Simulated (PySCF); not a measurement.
Gas-phase reaction: SiH₃I + SiI₂ ⇌ SiHI₃ + SiH₂

Method: PySCF energies plus ideal-gas RRHO corrections (1 bar). 'Table' is the NASA 1993 thermochemical table (part measured, part estimated). † marks an energy on the PBE0/def2-TZVP geometry and frequencies. MP2 and CCSD(T) freeze the core. All species are closed-shell singlets. I: scalar-relativistic def2 core potential, no spin-orbit coupling. For this reaction the table lies outside the span of B3LYP, CCSD(T), M06-2X, MP2, PBE0, r2SCAN, ωB97M-V, ωB97X-V in their largest bases here; which side is off was not settled. MP2 isn't extrapolated to the basis-set limit. CCSD(T) isn't extrapolated to the basis-set limit. The table's entry may be an old estimate for SiH₃I, SiI₂, SiHI₃, SiH₂ (not checked at source).

```csv
level,"ΔH°(298 K), kJ"
table,80.5
BLYP/def2-TZVP†,?
CCSD(T)/def2-TZVPP†,94.5
M06-2X/def2-TZVP†,?
MP2/def2-SVP†,100.3
r2SCAN/def2-TZVP†,114.4
LDA/def2-TZVP†,?
ωB97M-V/def2-TZVP†,?
```

What belongs in the gaps?


- BLYP/def2-TZVP†, ΔH°(298 K), kJ: 125.1
- M06-2X/def2-TZVP†, ΔH°(298 K), kJ: 108.7
- LDA/def2-TZVP†, ΔH°(298 K), kJ: 117.6
- ωB97M-V/def2-TZVP†, ΔH°(298 K), kJ: 97.7
